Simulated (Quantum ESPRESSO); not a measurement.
Output of a Quantum ESPRESSO run (abridged):

```
     G-vector sticks info
     --------------------
     sticks:   dense  smooth     PW     G-vecs:    dense   smooth      PW
     Sum         657     449    139                10833     5895    1061

     bravais-lattice index     =            3
     lattice parameter (alat)  =       6.2673  a.u.
     unit-cell volume          =     123.0854 (a.u.)^3
     number of atoms/cell      =            1
     number of atomic types    =            1
     number of electrons       =        13.00
     number of Kohn-Sham states=           11
     kinetic-energy cutoff     =      50.0000  Ry
     charge density cutoff     =     300.0000  Ry
     scf convergence threshold =      1.0E-11
     mixing beta               =       0.4000
     number of iterations used =            8  plain     mixing
     Exchange-correlation= PBE
                           (   1   4   3   4   0   0   0)

     crystal axes: (cart. coord. in units of alat)
               a(1) = (   0.500000   0.500000   0.500000 )
               a(2) = (  -0.500000   0.500000   0.500000 )
               a(3) = (  -0.500000  -0.500000   0.500000 )

     reciprocal axes: (cart. coord. in units 2 pi/alat)
               b(1) = (  1.000000  0.000000  1.000000 )
               b(2) = ( -1.000000  1.000000  0.000000 )
               b(3) = (  0.000000 -1.000000  1.000000 )

     ./Ta.pbe-spn-rrkjus_psl.1.0.0.UPF
     Pseudo is Ultrasoft + core correction, Zval = 13.0
     Using radial grid of 1273 points,  6 beta functions with:
     Q(r) pseudized with 0 coefficients

     atomic species   valence    mass     pseudopotential
     Ta               13.00   180.94790     Ta( 1.00)

     48 Sym. Ops., with inversion, found

   Cartesian axes

     site n.     atom                  positions (alat units)
         1        Ta     tau(   1) = (   0.0000000   0.0000000   0.0000000  )

     number of k points=   104  Gaussian smearing, width (Ry)=  0.0073

     Number of k-points >= 100: set verbosity='high' to print them.

     Dense  grid:    10833 G-vectors     FFT dimensions: (  30,  30,  30)

     Smooth grid:     5895 G-vectors     FFT dimensions: (  25,  25,  25)

     Initial potential from superposition of free atoms

     starting charge      12.9992, renormalised to      13.0000

     Self-consistent Calculation

     iteration #  1     ecut=    50.00 Ry     beta= 0.40
     Davidson diagonalization with overlap
     ethr =  1.00E-02,  avg # of iterations =  3.3

     Threshold (ethr) on eigenvalues was too large:
     Diagonalizing with lowered threshold

     Davidson diagonalization with overlap
     ethr =  1.72E-04,  avg # of iterations =  1.8

     total energy              =    -140.28648780 Ry
     estimated scf accuracy    <       0.02441178 Ry

     iteration #  2     ecut=    50.00 Ry     beta= 0.40
     Davidson diagonalization with overlap
     ethr =  1.88E-04,  avg # of iterations =  1.0

     total energy              =    -140.28626961 Ry
     estimated scf accuracy    <       0.00425454 Ry

     iteration #  3     ecut=    50.00 Ry     beta= 0.40
     Davidson diagonalization with overlap
     ethr =  3.27E-05,  avg # of iterations =  2.0

     total energy              =    -140.28692332 Ry
     estimated scf accuracy    <       0.00020102 Ry

   [... 9 blocks of this kind left out ...]

     iteration # 13     ecut=    50.00 Ry     beta= 0.40
     Davidson diagonalization with overlap
     ethr =  5.77E-12,  avg # of iterations =  2.0

     total energy              =    -140.28693851 Ry
     estimated scf accuracy    <          4.2E-11 Ry

     iteration # 14     ecut=    50.00 Ry     beta= 0.40
     Davidson diagonalization with overlap
     ethr =  3.19E-13,  avg # of iterations =  2.0

     End of self-consistent calculation

     Number of k-points >= 100: set verbosity='high' to print the bands.

     the Fermi energy is    18.2753 ev

!    total energy              =    -140.28693851 Ry
     estimated scf accuracy    <          9.7E-13 Ry
     smearing contrib. (-TS)   =      -0.00033845 Ry
     internal energy E=F+TS    =    -140.28660006 Ry

     The total energy is F=E-TS. E is the sum of the following terms:
     one-electron contribution =     -15.82338021 Ry
     hartree contribution      =      14.37105199 Ry
     xc contribution           =     -40.70066722 Ry
     ewald contribution        =     -98.13360462 Ry

     convergence has been achieved in  14 iterations

     Forces acting on atoms (cartesian axes, Ry/au):

     atom    1 type  1   force =     0.00000000    0.00000000    0.00000000

     Total force =     0.000000     Total SCF correction =     0.000000

          total   stress  (Ry/bohr**3)                   (kbar)     P=       -8.60
  -0.00005847   0.00000000  -0.00000000           -8.60        0.00       -0.00
   0.00000000  -0.00005847   0.00000000            0.00       -8.60        0.00
  -0.00000000   0.00000000  -0.00005847           -0.00        0.00       -8.60

   JOB DONE.
```

Q: What input produced this log?

A: Other spellings and defaults could give the same log, and not every line can be read from it. The input that was run (DFT, PBE, plane waves, PSlibrary ultrasoft (PBE) pseudopotentials):

```fortran
&control
  calculation = 'scf'
  prefix = 'Ta'
  outdir = './tmp'
  pseudo_dir = './'
  tprnfor = .true.
  tstress = .true.
/
&system
  ibrav = 3
  celldm(1) = 6.2672766923
  nat = 1
  ntyp = 1
  ecutwfc = 50
  ecutrho = 300
  occupations = 'smearing'
  smearing = 'gaussian'
  degauss = 0.0073499
/
&electrons
  conv_thr = 1.0e-11
  mixing_beta = 0.4
/
ATOMIC_SPECIES
Ta   180.9479  Ta.pbe-spn-rrkjus_psl.1.0.0.UPF
ATOMIC_POSITIONS crystal
Ta    0.0000000000    0.0000000000    0.0000000000
K_POINTS automatic
14 14 14  0 0 0
```

The starting cell has typed, rounded lattice constants, without a prior relaxation at this level. Its lattice was rescaled by up to half a per cent. Spin polarisation is off.
